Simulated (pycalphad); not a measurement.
An equivalent pycalphad script:

```python
from pycalphad import Database, equilibrium, calculate, variables as v
import numpy as np
db = Database('COST507.tdb')
comps = ['AL', 'CU', 'ZN', 'VA']
phases = ['ALCU_DELTA', 'ALCU_EPSILON', 'ALCU_ETA', 'ALCU_PRIME', 'ALCU_THETA', 'ALCU_ZETA', 'BCC_B2', 'CUZN_GAMMA', 'FCC_A1', 'GAMMA_D83', 'GAMMA_H', 'HCP_A3', 'HCP_ZN', 'LIQUID']
eq = equilibrium(db, comps, phases, {v.X('CU'): 0.0145, v.X('ZN'): 0.0127, v.T: np.arange(1100, 349, -25), v.P: 101325, v.N: 1}, output=['HM', 'SM'])
```

All values are pycalphad results on the COST 507 light-alloy database (1999) (1 atm), not direct measurements. The data set is of 1999 and partly superseded. Not assessed as a whole: an extrapolation from subsystems, which can miss ternary compounds. Phase fractions are per mole of atoms. Diffusion is slow at the low end, where real alloys seldom reach equilibrium.

Results at three of the temperatures:

```
T = 900.00 K, P = 101325 Pa, N = 1 mol of atoms
G = -37274 J/mol, H = 19671 J/mol, S = 63.27 J/(mol K)  (SER reference)
chemical potentials (J/mol): Al -35962, Cu -95285, Zn -71554
phase             fraction      x(Al)      x(Cu)      x(Zn)
FCC_A1              0.7272     0.9864     0.0041     0.0095
LIQUID              0.2728     0.9366     0.0421     0.0213
```

```
T = 450.00 K, P = 101325 Pa, N = 1 mol of atoms
G = -14417 J/mol, H = 3356 J/mol, S = 39.50 J/(mol K)  (SER reference)
chemical potentials (J/mol): Al -13619, Cu -60025, Zn -23404
phase             fraction      x(Al)      x(Cu)      x(Zn)
FCC_A1              0.9573     0.9864   0.000294     0.0133
ALCU_THETA          0.0427     0.6670     0.3330       none
```

```
T = 375.00 K, P = 101325 Pa, N = 1 mol of atoms
G = -11628 J/mol, H = 1402 J/mol, S = 34.75 J/(mol K)  (SER reference)
chemical potentials (J/mol): Al -10878, Cu -57454, Zn -16772
phase             fraction      x(Al)      x(Cu)      x(Zn)
FCC_A1              0.9566     0.9867   4.86e-05     0.0133
ALCU_THETA          0.0434     0.6667     0.3333       none
```

Changes of the phase set, refined by bisection:

```json
[
 {"T (°C)": "646.4", "phases above": "LIQUID", "phases below": "FCC_A1 + LIQUID"},
 {"T (°C)": "569.8", "phases above": "FCC_A1 + LIQUID", "phases below": "FCC_A1"},
 {"T (°C)": "482.5", "phases above": "FCC_A1", "phases below": "ALCU_THETA + FCC_A1"},
 {"T (°C)": "77.7", "phases above": "ALCU_THETA + FCC_A1", "phases below": "ALCU_THETA + FCC_A1 + HCP_ZN"}
]
```

Database names, with the compositions (at.%) that they take in these runs: ALCU_THETA: Al 67 Cu 32. FCC_A1 is fcc; HCP_ZN is hcp (Zn). An entry "none" or "no" means that the model of the phase leaves that element out.
